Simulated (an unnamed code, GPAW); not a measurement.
# STM contrast on 1T-MnBrI bilayer, AA

What would a tunnelling microscope show on 1T-MnBrI bilayer, AA?

Method: unnamed-code plane waves; layer without images along its normal, relaxation of atoms and in-plane cell, with D3(BJ) dispersion, in the first sound run; inputs show where later runs differ, in GPAW 26.7.0 and the unnamed code.

## Step 1: Starting point

The cell holds 6 atoms: 2 I, 2 Mn and 2 Br. Cell: a = 3.666 Å, b = 3.666 Å, c = 23.509 Å, α = 90.0°, β = 90.0°, γ = 120.0°. Regions: layer 1: 1T-MnBrI, 3 atoms (1 I, 1 Mn and 1 Br); layer 2: 1T-MnBrI, 3 atoms (1 I, 1 Mn and 1 Br). Vacuum lies along c.

## Step 2: Relaxation

The atoms are relaxed first, since the surface dipole, and with it the work function, follows the positions of the outer layers.

input.yaml reads:

```yaml
crystal:
  lattice:
    - [3.666403, 0.0, 0.0]
    - [-1.8332015, 3.1751981385, 0.0]
    - [0.0, 0.0, 23.5090040603]
  atoms:
    - { symbol: I, position: [0.6666666667, 0.3333333333, 0.2977582539] }
    - { symbol: Mn, position: [0.0, 0.0, 0.3711241393], spin: 4.0 }
    - { symbol: Br, position: [0.3333333333, 0.6666666667, 0.4308775481] }
    - { symbol: I, position: [0.6666666667, 0.3333333333, 0.5691224519] }
    - { symbol: Mn, position: [0.0, 0.0, 0.6424883373], spin: 4.0 }
    - { symbol: Br, position: [0.3333333333, 0.6666666667, 0.7022417461] }
  periodic: [true, true, false]
magnetization:
  spin_polarized: true
kpoints:
  mp_grid: { grid: [9, 9, 1] }
hamiltonian:
  xc: pbe
  dispersion: d3bj
scf:
  occupations: { method: fermi_dirac, width: 0.05 }
relax:
  f_tol: 0.01
  max_steps: 90
  cell: {}
```

The run is started by

```bash
$ dft run input.yaml --threads 4 --pin off --max-ram 8192MiB --backend cpu --events-out ev --progress --plain --runs-dir out
```

Numbers of over 12 decimals in the logs are rounded to 6 here.

The program printed:

```text
Warning: crystal.periodic: the lattice vector that does not repeat stood 0.000° off the slab's normal, 23.509 Å along it as the deck builds it. The run solves the slab on a vector along the normal, 42.818 Å long, with every atom where it was (on the deck's vector they left 14.00 Å outside them, and the widest stretch free of ions among them is 3.25 Å). A fractional position that the run reports is one of the run's ce [...]
crystal.periodic: the lattice vector that does not repeat stood 0.000° off the slab's normal, 23.509 Å along it as the deck builds it. The run solves the slab on a vector along the normal, 42.818 Å long, with every atom where it was (on the deck's vector they left 14.00 Å outside them, and the widest stretch free of ions among them is 3.25 Å). A fractional position that the run reports is one of the run's cell, which [...]
Engine: dft, aarch64-unknown-linux-gnu
Pseudopotentials: kind: paw
Pseudopotential: I, paw, valence charge 17, recommended cutoff 420 eV (normal), I.paw
Pseudopotential: Mn, paw, valence charge 15, recommended cutoff 420 eV (normal), Mn.paw
Pseudopotential: Br, paw, valence charge 7, recommended cutoff 420 eV (normal), Br.paw
Functional definition: PBE
  parameter kappa = 0.804
  parameter beta = 0.066725
  exchange = pbe_x(kappa = kappa, mu = beta*pi^2/3)
  correlation = pbe_c(beta = beta)
Crystal: 6 atoms, lattice volume = 498.468 Å³
Basis set: ecut = 420 eV, 9731 PW (Γ), exchange–correlation on 50×50×576 points (8 copies of the dense FFT grid, shifted against one another)
Bands: 52, of which v1, the nominal top of the filled ones, is band 39 counted from 1 (38 counted from 0)
Symmetry: 6 space group operations
Space group: P3m1 (ITA 156), of the structure as read, at distance tolerance 7.9e-5 Å
Magnetic group: BNS 156.49 (UNI 1279), of the structure as read, at distance tolerance 7.9e-5 Å
k-points: 12 of 81 (time reversal used)
Non-local potential: I, projectors of the file, l = 0: 2, l = 1: 2, l = 2: 2, l = 3: 2
Non-local potential: Mn, projectors of the file, l = 0: 3, l = 1: 2, l = 2: 3, l = 3: 1
Non-local potential: Br, projectors of the file, l = 0: 2, l = 1: 2, l = 2: 2
PAW form: soft (Blöchl's): semilocal exchange-correlation on the pseudo side does not see the compensation charge
PAW one-centre angular grid: I, 590 points (default); XC on 64 Gauss nodes
PAW one-centre angular grid: Mn, 590 points (default); XC on 64 Gauss nodes
PAW one-centre angular grid: Br, 110 points (default); XC on 64 Gauss nodes
Initial density: superposition of atomic densities (neutral atoms: chi_scale 0, normalization atom)
Starting moments: Σ|m| = 8 μB on 2 of 6 sites
Initial wavefunctions: pseudopotential atomic-orbital guess
Functional: x = pbe(κ = 0.804, μ = 0.219515), c = pbe(β = 0.066725)
iter 1 solved again at ethr=1.77e-3 eV; its pass at ethr=3.10e-3 eV (dr2=1.38e0 eV) is discarded
SCF iter   1: F=—  HF=-28392.089096 eV  |F-HF|=—  |Δ(HF+E_count)|=         —  Δρ=2.19e-2 (↑2.19e-2 ↓9.87e-3)  dr2=1.40e0  dr2_m=1.01e0  M=9.540 μB ∫|m|=9.541 μB  β_m=0.30  ethr=1.77e-3  ⟨swp⟩=3.0  Hψ=10225  notcnv=0  defer=2
Mixer restart at iter 1: flushing history
preconditioner: auto → LDOS  [metal: Δε(μ)=0.008 eV  Ē_g=9.418 eV  σ=0.050 eV  W_gap=0.04  n_scr=56 (ndim 8)  ℏωp=10.8 eV  f_vac=0.690  D(μ)=2.73/eV (n_scr^D=12)]
spin=Collinear: LDOS preconditioning applied to the charge; magnetization (m = ρ↑ − ρ↓) channel mixes plain (no charge-response kernel on spin).
SCF iter   2: F=—  HF=-28392.842534 eV  |F-HF|=—  |Δ(HF+E_count)|=   7.53e-1  Δρ=1.42e-2 (↑1.42e-2 ↓8.55e-3)  dr2=3.30e-1  dr2_m=5.36e-1  M=9.710 μB ∫|m|=9.711 μB  β_m=0.56  ethr=1.77e-3  ⟨swp⟩=4.5  Hψ=2576  notcnv=0  defer=44
SCF iter   3: F=—  HF=-28393.913980 eV  |F-HF|=—  |Δ(HF+E_count)|=    1.07e0  Δρ=3.83e-3 (↑1.46e-3 ↓3.83e-3)  dr2=9.26e-2  dr2_m=1.36e-2  M=9.937 μB ∫|m|=9.938 μB  β_m=0.65  ethr=4.23e-4  ⟨swp⟩=4.5  Hψ=3204  notcnv=0  defer=107
SCF iter   4: F=—  HF=-28393.919484 eV  |F-HF|=—  |Δ(HF+E_count)|=         —  Δρ=2.48e-3 (↑2.48e-3 ↓8.55e-4)  dr2=3.40e-2  dr2_m=9.50e-3  M=9.947 μB ∫|m|=9.949 μB  β_m=0.65  ethr=1.19e-4  ⟨swp⟩=3.2  Hψ=2775  notcnv=0  defer=140
SCF iter   5: F=—  HF=-28393.916279 eV  |F-HF|=—  |Δ(HF+E_count)|=   3.21e-3  Δρ=3.78e-4 (↑3.75e-4 ↓3.78e-4)  dr2=7.18e-3  dr2_m=1.02e-4  M=9.948 μB ∫|m|=9.950 μB  β_m=0.58  ethr=4.36e-5  ⟨swp⟩=3.1  Hψ=2742  notcnv=0  defer=140
SCF iter   6: F=—  HF=-28393.915433 eV  |F-HF|=—  |Δ(HF+E_count)|=   8.46e-4  Δρ=1.11e-4 (↑9.14e-5 ↓1.11e-4)  dr2=2.42e-4  dr2_m=2.71e-5  M=9.952 μB ∫|m|=9.954 μB  β_m=0.59  ethr=9.21e-6  ⟨swp⟩=2.8  Hψ=2313  notcnv=0  defer=140
SCF iter   7: F=—  HF=-28393.915652 eV  |F-HF|=—  |Δ(HF+E_count)|=   2.19e-4  Δρ=5.24e-5 (↑5.06e-5 ↓5.24e-5)  dr2=4.56e-5  dr2_m=8.54e-6  M=9.953 μB ∫|m|=9.955 μB  β_m=0.55  ethr=3.11e-7  ⟨swp⟩=3.1  Hψ=2360  notcnv=0  defer=140
SCF iter   8: F=—  HF=-28393.915682 eV  |F-HF|=—  |Δ(HF+E_count)|=   3.02e-5  Δρ=3.33e-5 (↑3.33e-5 ↓2.57e-5)  dr2=2.43e-6  dr2_m=3.52e-6  M=9.954 μB ∫|m|=9.956 μB  β_m=0.61  ethr=5.85e-8  ⟨swp⟩=2.8  Hψ=2220  notcnv=0  defer=140
SCF iter   9: F=—  HF=-28408.110068 eV  |F-HF|=—  |Δ(HF+E_count)|=         —  Δρ=1.40e-1 (↑1.40e-1 ↓1.30e-1)  dr2=5.88e-1  dr2_m=8.36e1  M=0.245 μB ∫|m|=9.558 μB  β_m=1.00  ethr=3.12e-9  ⟨swp⟩=3.2  Hψ=2698  notcnv=0  defer=140
Mixer restart at iter 9: flushing history
SCF iter  10: F=—  HF=-28394.523242 eV  |F-HF|=—  |Δ(HF+E_count)|=    1.36e1  Δρ=2.21e-2 (↑3.92e-3 ↓2.21e-2)  dr2=1.25e0  dr2_m=7.29e-1  M=0.087 μB ∫|m|=9.805 μB  β_m=0.61  ethr=6.41e-5  ⟨swp⟩=6.1  Hψ=3871  notcnv=0  defer=140
SCF iter  11: F=—  HF=-28393.948606 eV  |F-HF|=—  |Δ(HF+E_count)|=   5.75e-1  Δρ=5.66e-3 (↑5.66e-3 ↓3.58e-3)  dr2=6.88e-2  dr2_m=8.98e-2  M=0.012 μB ∫|m|=9.876 μB  β_m=0.65  ethr=6.41e-5  ⟨swp⟩=5.8  Hψ=4020  notcnv=0  defer=108
SCF iter  12: F=—  HF=-28393.944501 eV  |F-HF|=—  |Δ(HF+E_count)|=   4.10e-3  Δρ=3.43e-3 (↑1.87e-3 ↓3.43e-3)  dr2=4.98e-2  dr2_m=2.91e-2  M=-0.004 μB ∫|m|=9.890 μB  β_m=0.71  ethr=6.41e-5  ⟨swp⟩=4.0  Hψ=3151  notcnv=0  defer=109
SCF iter  13: F=—  HF=-28393.937326 eV  |F-HF|=—  |Δ(HF+E_count)|=   7.18e-3  Δρ=1.14e-3 (↑6.49e-4 ↓1.14e-3)  dr2=3.80e-2  dr2_m=7.04e-4  M=0.004 μB ∫|m|=9.898 μB  β_m=0.57  ethr=6.39e-5  ⟨swp⟩=3.7  Hψ=2640  notcnv=0  defer=109
SCF iter  14: F=—  HF=-28393.929459 eV  |F-HF|=—  |Δ(HF+E_count)|=   7.87e-3  Δρ=1.56e-4 (↑1.56e-4 ↓9.93e-5)  dr2=3.54e-4  dr2_m=4.51e-5  M=-0.003 μB ∫|m|=9.899 μB  β_m=0.63  ethr=4.87e-5  ⟨swp⟩=2.9  Hψ=2249  notcnv=0  defer=110
[...]
relax step   6: F+E_penalty+E_count = -28395.05396959 eV  Δ(F+E_penalty+E_count) = -5.749e-3 eV  max|allowed force component| = 5.527e-3 eV/Å  Δτ_max = 0.0000 Å  P = +0.061 N/m  Ω = 580.469 Å³  fix = [c, alpha, beta]  reactions: c +0.000 N/m  stress off target by 6.14e-2 N/m on what of the cell is left free  SCF on the basis re-selected at this cell (its energy is not comparable with the rows above)  (15 SCF iters)
[...]
relax step   7: F+E_penalty+E_count = -28395.05398037 eV  Δ(F+E_penalty+E_count) = -1.077e-5 eV  max|allowed force component| = 1.006e-3 eV/Å  Δτ_max = 0.0028 Å  P = +0.012 N/m  Ω = 581.245 Å³  energy of the carried Pulay correction = -3.921e-5 eV  fix = [c, alpha, beta]  reactions: c +0.000 N/m  (7 SCF iters, dr2 threshold 2.47e-9 eV, accepted)
iter 1 solved again at ethr=1.59e-6 eV; its pass at ethr=3.10e-3 eV (dr2=1.24e-3 eV) is discarded
SCF iter   1: F=—  HF=-28395.052658 eV  |F-HF|=—  |Δ(HF+E_count)|=         —  Δρ=1.69e-5 (↑1.69e-5 ↓1.69e-5)  dr2=1.50e-7  dr2_m=7.85e-10  M=-0.000 μB ∫|m|=9.971 μB  β_m=0.65  ethr=1.59e-6  ⟨swp⟩=5.1  Hψ=13101  notcnv=0
eigensolver tolerance schedule: the retry pair's looser diagonalisation over-reported the residual by 8280.93 of it (diagonalisation noise at an unbounded share of the residual, at the tolerance the schedule requests for it); recorded, not acted on — ethr = c·dr2/N_el stays at c = 1.0e-1
preconditioner: auto → Resta (q_TF=auto, 1.952 Å⁻¹)  ε∞=2.2  [insulator: Δε(μ)=0.903 eV  Ē_g=9.041 eV  σ=0.050 eV  W_gap=1.00  n_scr=80 (ndim 8)  ℏωp=10.0 eV  f_vac=0.691  D(μ)=0.00/eV (n_scr^D=0)  ε∞_Penn≈2.2  vacuum switching on, ρ_ref=5.9e-3 e/Å³]
spin=Collinear: Resta preconditioning applied to the charge; magnetization (m = ρ↑ − ρ↓) channel mixes plain (no charge-response kernel on spin).
SCF iter   2: F=—  HF=-28395.053710 eV  |F-HF|=—  |Δ(HF+E_count)|=   1.05e-3  Δρ=5.98e-6 (↑5.97e-6 ↓5.98e-6)  dr2=2.40e-8  dr2_m=1.76e-10  M=-0.000 μB ∫|m|=9.971 μB  β_m=0.59  ethr=1.92e-10  ⟨swp⟩=5.5  Hψ=4254  notcnv=0  defer=1
SCF iter   3: F=—  HF=-28395.053953 eV  |F-HF|=—  |Δ(HF+E_count)|=   2.43e-4  Δρ=1.41e-6 (↑1.40e-6 ↓1.41e-6)  dr2=2.51e-9  dr2_m=2.51e-11  M=-0.000 μB ∫|m|=9.971 μB  β_m=0.65  ethr=3.08e-11  ⟨swp⟩=4.0  Hψ=2576  notcnv=0  defer=1
SCF iter   4: F=—  HF=-28395.053988 eV  |F-HF|=—  |Δ(HF+E_count)|=   3.52e-5  Δρ=1.78e-7 (↑1.75e-7 ↓1.78e-7)  dr2=4.92e-10  dr2_m=2.61e-11  M=-0.000 μB ∫|m|=9.971 μB  β_m=0.63  ethr=3.22e-12  ⟨swp⟩=4.0  Hψ=2551  notcnv=0  defer=1
SCF iter   5: F=—  HF=-28395.054015 eV  |F-HF|=—  |Δ(HF+E_count)|=   2.63e-5  Δρ=4.89e-8 (↑4.89e-8 ↓4.70e-8)  dr2=5.50e-11  dr2_m=4.57e-12  M=-0.000 μB ∫|m|=9.971 μB  β_m=0.79  ethr=1.00e-12  ⟨swp⟩=3.9  Hψ=2654  notcnv=0  defer=1
SCF iter   6: F=—  HF=-28395.054015 eV  |F-HF|=—  |Δ(HF+E_count)|=   7.31e-8  Δρ=1.55e-8 (↑1.55e-8 ↓1.51e-8)  dr2=1.15e-11  dr2_m=1.87e-13  M=-0.000 μB ∫|m|=9.971 μB  β_m=0.78  ethr=1.00e-12  ⟨swp⟩=1.9  Hψ=1454  notcnv=0  defer=1
iter 7 met the thresholds in force, and the SCF goes on: an eigenvalue changes by 0.10 meV, over its tolerance of 0.05 meV (output.eigenvalues, Limitations)
SCF iter   7: F=-28395.054015 eV  HF=-28395.054015 eV  |F-HF|=1.49e-10  |Δ(HF+E_count)|=   4.59e-9  Δρ=1.17e-8 (↑1.11e-8 ↓1.17e-8)  dr2=3.56e-12  dr2_m=3.04e-13  M=-0.000 μB ∫|m|=9.971 μB  β_m=0.71  ethr=1.00e-12  ⟨swp⟩=7.5  Hψ=6566  notcnv=0
SCF iter   8: F=-28395.054015 eV  HF=-28395.054015 eV  |F-HF|=2.07e-10  |Δ(HF+E_count)|=  1.46e-11  Δρ=3.49e-9 (↑3.49e-9 ↓3.18e-9)  dr2=1.77e-13  dr2_m=3.78e-14  M=-0.000 μB ∫|m|=9.971 μB  ethr=1.00e-12  ⟨swp⟩=5.0  Hψ=4996  notcnv=0
the starting moments were not kept: 1 of 2 ended reversed and 1 kept their direction, counting a site from 0.1 μB. The largest reversed, site 4 (counted from 0, in the order of the report's site_moments_mub), started with +4.0 μB and closes at -4.4e0 μB in its sphere. The net magnetisation is 1.3e-7 μB in size, at most 0.1 of the 8 μB that the starting moments add up to as vectors.
SCF 8 converged in 8 iterations: F = -28395.054015 eV  dr2 = 1.77e-13
relax step   8: F+E_penalty+E_count = -28395.05401477 eV  Δ(F+E_penalty+E_count) = -3.440e-5 eV  max|allowed force component| = 1.033e-3 eV/Å  Δτ_max = 0.0000 Å  P = +0.012 N/m  Ω = 581.245 Å³  fix = [c, alpha, beta]  reactions: c +0.000 N/m  stress off target by 1.17e-2 N/m on what of the cell is left free  SCF on the basis re-selected at this cell (its energy is not comparable with the rows above)  (8 SCF iters)
basis re-selected at this cell: Δ(F+E_penalty+E_count) = -3.440e-5 eV, ΔP = -0.000 N/m vs the last step (what re-selecting the basis moved, of the pressure what is left beyond the Pulay correction that the steps carried, after the strain that the cell walked since its last selection, with what the two solves' SCF thresholds leave and, on support functions, any second-order correction that the steps lacked; it is no m [...]
SCF converged after 8 iterations
an eigenvalue changed by more than its tolerance at an iteration that met the thresholds in force, so the SCF went on 1 time: the last check found none over its tolerance
Magnetization: -0.0000 μB (39.0000 up, 39.0000 down)
Absolute magnetization: 9.9698 μB (∫|ρ↑−ρ↓|, with the PAW one-centre terms)
Spin contamination: 5.0133 ħ² per cell (⟨S²⟩ above its minimum at these occupations)
Per-site moments (μB) at R_I (Å): [(0.118484, 1.181879), (4.383893, 1.114804), (0.099470, 1.114804), (-0.116012, 1.180780), (-4.387964, 1.116723), (-0.101240, 1.116723)]
Free energy (F): -28395.054015 eV
Harris-Foulkes:  -28395.054015 eV  (|F-HF|=2.07e-10)
Internal energy: -28395.054006 eV  (E = F + TS)
E sigma→0 (E₀):  -28395.054010 eV
Entropy (-TS):   -0.000009 eV (-0.001 meV/atom)
Fermi energy:    -4.897188 eV
--- Per-component energies (eV) ---
  E_band       = -2409.742360
  E_kinetic    = 1241.550851
  E_local      = -282042.594857  (includes V_loc(G=0)·N_el)
  E_nonlocal   = 467.291055
  E_hartree    = 140074.224132
  E_xc         = -1005.032085
  E_vxc        = -745.324657  (∫ρ·V_xc dr)
  E_paw        = -16742.614530  (= ΣΔE_a)
  E_vpaw       = -1479.113061  (= ΣTr[D̂ρ^β])
  E_aug_tail   = -0.000016  (compensation charges beyond the density's cutoff)
  E_ewald      = 129613.791515
  E_disp       = -1.670072  (pairwise vdW)
  E_smearing   = -0.000009  (= −TS)
  E_closure    = -0.000000  (closes the sum)
  Σ components = -28395.054015   (vs F -28395.054015, Δ=0.00e0)
--- Forces (eV/Å), atoms counted from 1 ---
  atom   1  I      0.00000000     0.00000000     0.00039595
  atom   2  Mn    -0.00000000     0.00000000    -0.00052275
  atom   3  Br     0.00000000     0.00000000     0.00071497
  atom   4  I      0.00000000     0.00000000    -0.00010818
  atom   5  Mn    -0.00000000    -0.00000000    -0.00103306
  atom   6  Br     0.00000000     0.00000000     0.00055321
  max |Σ_I F_I| component: 1.43e-7 eV/Å
--- 2D stress c σ (N/m, compression-positive) ---
        0.011665       0.000000      -0.000000
        0.000000       0.011665      -0.000000
       -0.000000      -0.000000       0.000000
  P = ½ c Tr σ = 0.0117 N/m
--- Relaxed structure (6 steps of the walk, 6 accepted, 2 SCFs on fresh bases) ---
  F+E_penalty+E_count = -28395.05401477 eV   max|allowed force component| = 1.033e-3 eV/Å   (the final SCF, on the basis selected at the relaxed cell)
  cell:  # Å, volume = 581.2448 Å³
    - [3.959141, 0, 0]
    - [-1.979571, 3.428717, 0]
    - [0, 0, 42.818008]
  atoms:
    - { symbol: I, position: [0.666667, 0.333333, 0.162182] }
    - { symbol: Mn, position: [0, 0, 0.202527] }
    - { symbol: Br, position: [0.333333, 0.666667, 0.236201] }
    - { symbol: I, position: [0.666667, 0.333333, 0.313113] }
    - { symbol: Mn, position: [0, 0, 0.353354] }
    - { symbol: Br, position: [0.333333, 0.666667, 0.387231] }
```

The job ended after 2.9 min (4 threads of Arm Neoverse V1, shared host; peak memory 1.4 GiB).

The steps of the relaxation:

```
step  energy less that of the first step (eV)  largest force component (eV/Å)  volume (Å³)
   1                                   0.0000                          1.5543       498.47
   2                                  -0.8938                          1.0085       548.21
   3                                  -1.1086                          0.2451       584.93
   4                                  -1.1150                          0.1562       581.92
   5                                  -1.1186                          0.0050       580.47
  6*                                  -1.1243                          0.0055       580.47
   7                                  -1.1243                          0.0010       581.24
  8*                                  -1.1244                          0.0010       581.24
```

Relaxation steps marked * repeat the geometry before them on a plane-wave basis chosen anew for their cell, so energy and pressure can jump there.

The run keeps the 6 symmetry operations that it works with, so distortions that break them were not tested.

| cell as run | before | after | change |
| --- | --- | --- | --- |
| a (Å) | 3.666 | 3.959 | +8.0 % |
| b (Å) | 3.666 | 3.959 | +8.0 % |

The atoms that moved most (Å, along periodic axes as changes of fractional coordinates times the final cell, across vacuum about the mean position):

```csv
atom,dx,dy,dz,length
Br6,0.000,0.000,0.071,0.071
I1,0.000,0.000,-0.056,0.056
Mn2,0.000,0.000,-0.053,0.053
I4,0.000,0.000,0.027,0.027
Mn5,0.000,0.000,0.026,0.026
Br3,0.000,0.000,-0.016,0.016
```

The relaxed structure:

```xyz
6
Lattice="3.9591 0.0000 0.0000 -1.9796 3.4287 0.0000 0.0000 0.0000 42.8180" Properties=species:S:1:pos:R:3
I     1.9796    1.1429    6.9443
Mn    0.0000    0.0000    8.6718
Br    0.0000    2.2858   10.1136
I     1.9796    1.1429   13.4069
Mn    0.0000    0.0000   15.1299
Br    0.0000    2.2858   16.5805
```

This step gave:

```yaml
free_energy: -28395.0540 eV
gap_by_band_count: 0.9030 eV
absolute_magnetization: 9.970 μB
site_moments: 0.1185, 4.384, 0.09947, -0.1160, -4.388, -0.1012 μB
symmetry_operations: 6
```

Site moment by atom:

| atom | site moment (μB) |
| --- | --- |
| I1 | 0.12 |
| Mn2 | 4.38 |
| Br3 | 0.10 |
| I4 | -0.12 |
| Mn5 | -4.39 |
| Br6 | -0.10 |

The relaxation lowered the energy of the cell by 1.12 eV.

[end of part 1 of 3]

[Logs are printed without paths, hosts, clocks, repeated set-up lines and the standing remarks that a program may print on its own settings, such as how far it seeks lower states.]

[Hosts, paths, dates, database ids (printed as entryN), source tags and the programs' standing remarks are cut or masked in the printed files.]
